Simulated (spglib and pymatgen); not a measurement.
```cif
data_Ba12Ge4O20
_chemical_formula_sum 'Ba12 Ge4 O20'
_space_group_name_H-M_alt 'P4/ncc :1'
_space_group_IT_number 130
_space_group_name_Hall 'P 4ab 2n -1ab'
_cell_length_a 7.38143
_cell_length_b 7.38143
_cell_length_c 11.70133
_cell_angle_alpha 90.000
_cell_angle_beta 90.000
_cell_angle_gamma 90.000
loop_
_space_group_symop_operation_xyz
  'x, y, z'
  '-y+1/2, x+1/2, z'
  '-x, -y, z'
  'y+1/2, -x+1/2, z'
  'x+1/2, -y+1/2, -z+1/2'
  '-y, -x, -z+1/2'
  '-x+1/2, y+1/2, -z+1/2'
  'y, x, -z+1/2'
  '-x+1/2, -y+1/2, -z'
  'y, -x, -z'
  'x+1/2, y+1/2, -z'
  '-y, x, -z'
  '-x, y, z+1/2'
  'y+1/2, x+1/2, z+1/2'
  'x, -y, z+1/2'
  '-y+1/2, -x+1/2, z+1/2'
loop_
_atom_site_label
_atom_site_type_symbol
_atom_site_symmetry_multiplicity
_atom_site_Wyckoff_symbol
_atom_site_fract_x
_atom_site_fract_y
_atom_site_fract_z
_atom_site_occupancy
Ba1 Ba 4 c 0.50000 0.00000 0.00054 1
Ba2 Ba 8 f 0.18269 0.18269 0.25000 1
Ge1 Ge 4 b 0.00000 0.00000 0.00000 1
O1 O 4 c 0.00000 0.50000 0.22833 1
O2 O 16 g 0.38409 0.35030 0.09243 1
```

Task: Compute the powder pattern for neutron radiation (λ = 1.5401 Å).

Result: Simulated powder pattern, neutron, λ = 1.5401 Å (kinematic, ideal powder, no thermal factors, coherent scattering alone; the 30 strongest lines at most, above 1 %, up to 2θ = 90°):

```tsv
2θ (°)	I/Imax (%)	hkl
16.97	16	(110)
22.81	26	(112)
24.09	9.8	(200)
28.56	25	(202)
34.32	25	(220)
35.59	100	(213)
38.53	28	(310)
39.25	13	(204)
44.90	10	(321)
46.58	31	(224)
50.28	10	(323)
52.54	8.6	(330)
53.05	15	(206)
55.62	21	(420)
56.49	11	(413)
59.13	37	(404)
61.93	36	(316)
64.78	20	(424)
70.13	27	(406)
72.33	21	(440)
72.99	8.8	(327)
73.09	24	(523)
74.24	12	(228)
76.98	23	(532)
77.50	14	(600)
79.07	24	(219)
83.03	14	(534)
84.57	9.7	(622)
85.54	13	(604)
89.41	13	(428)
```

Coordinates from mp-778602 of the Materials Project (computed, not measured). (spglib and pymatgen; tolerance 0.01 Å.)
